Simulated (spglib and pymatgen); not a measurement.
Space group Pnma (No. 62); a = 12.019 Å, b = 3.957 Å, c = 17.045 Å, α = β = γ = 90.00°

| atom | site | symmetry | x | y | z |
|---|---|---|---|---|---|
| Ce | 4c | .m. | 0.0383 | 0.2500 | 0.3241 |
| Ce | 4c | .m. | 0.3760 | 0.2500 | 0.4012 |
| Cu | 4c | .m. | 0.4036 | 0.2500 | 0.0031 |
| Bi | 4c | .m. | 0.1993 | 0.7500 | 0.1370 |
| S | 4c | .m. | 0.0117 | 0.2500 | 0.7982 |
| S | 4c | .m. | 0.0824 | 0.2500 | 0.5773 |
| S | 4c | .m. | 0.1051 | 0.2500 | 0.0294 |
| S | 4c | .m. | 0.2646 | 0.2500 | 0.2365 |
| S | 4c | .m. | 0.1940 | 0.7500 | 0.3887 |

Problem. Decompose the zone-centre vibrations into irreducible representations and say which are IR or Raman active.

Solution. Point group mmm, 36 atoms in the primitive cell, 108 modes. Γ = 18Ag + 9B1g + 18B2g + 9B3g + 9Au + 18B1u + 9B2u + 18B3u. Acoustic: B1u + B2u + B3u. IR active: 17B1u + 8B2u + 17B3u. Raman active: 18Ag + 9B1g + 18B2g + 9B3g. Silent: 9Au. (Labels as in phonopy's character tables, standard setting.)

The structure is the DFT-relaxed one (GGA, GGA+U or r2SCAN) of Materials Project entry mp-1195928. Worked out with spglib and pymatgen to 0.01 Å.
